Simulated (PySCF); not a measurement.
Gas-phase reaction: 2 (CH3)2NH → 2 HNC + 2 CH3 + 3 H2

Method: PySCF energies (xtb for GFN2) plus ideal-gas RRHO corrections (1 bar). † marks an energy on the PBE0/def2-TZVP geometry and frequencies; other levels use their own. MP2 freezes the core. 6-31G* has spherical d functions here. Open shells (unrestricted): CH3 (multiplicity 2); the rest are closed-shell singlets. GFN2 has no spin-polarisation term. MP2 isn't extrapolated to the basis-set limit; its ΔH°(298 K) is 724.1 kJ in def2-SVP and 724.1 kJ in def2-TZVPP. The harmonic model lacks anharmonicity and excited electronic states, which grow with temperature; levels with a mode under 35 cm⁻¹ are left out. Internal rotation in (CH3)2NH is treated as a harmonic vibration of one conformer, which makes the entropy rough.

```json
[
 {"level": "BLYP/def2-TZVP†", "ΔE electronic, kJ": "739", "ΔH°(298 K), kJ": "611", "ΔS°(298 K), J/K": "648", "ΔG°(1400 K), kJ": "-356"},
 {"level": "GFN2-xTB", "ΔE electronic, kJ": "1287", "ΔH°(298 K), kJ": "1154", "ΔS°(298 K), J/K": "645", "ΔG°(1400 K), kJ": "194"},
 {"level": "HF/6-31G*", "ΔE electronic, kJ": "708", "ΔH°(298 K), kJ": "561", "ΔS°(298 K), J/K": "655", "ΔG°(1400 K), kJ": "-428"},
 {"level": "HF/def2-TZVP†", "ΔE electronic, kJ": "641", "ΔH°(298 K), kJ": "512", "ΔS°(298 K), J/K": "648", "ΔG°(1400 K), kJ": "-454"},
 {"level": "M06-2X/def2-TZVP†", "ΔE electronic, kJ": "847", "ΔH°(298 K), kJ": "718", "ΔS°(298 K), J/K": "648", "ΔG°(1400 K), kJ": "-249"},
 {"level": "MP2/def2-TZVPP†", "ΔE electronic, kJ": "853", "ΔH°(298 K), kJ": "724", "ΔS°(298 K), J/K": "648", "ΔG°(1400 K), kJ": "-243"},
 {"level": "PBE0/def2-QZVP†", "ΔE electronic, kJ": "909", "ΔH°(298 K), kJ": "780", "ΔS°(298 K), J/K": "648", "ΔG°(1400 K), kJ": "-187"},
 {"level": "PBE0/def2-SVP†", "ΔE electronic, kJ": "962", "ΔH°(298 K), kJ": "834", "ΔS°(298 K), J/K": "648", "ΔG°(1400 K), kJ": "-133"},
 {"level": "r2SCAN/def2-TZVP†", "ΔE electronic, kJ": "842", "ΔH°(298 K), kJ": "713", "ΔS°(298 K), J/K": "648", "ΔG°(1400 K), kJ": "-254"}
]
```
ΔH° is lowest at HF/def2-TZVP† and highest at GFN2-xTB. No reference value is set beside these.
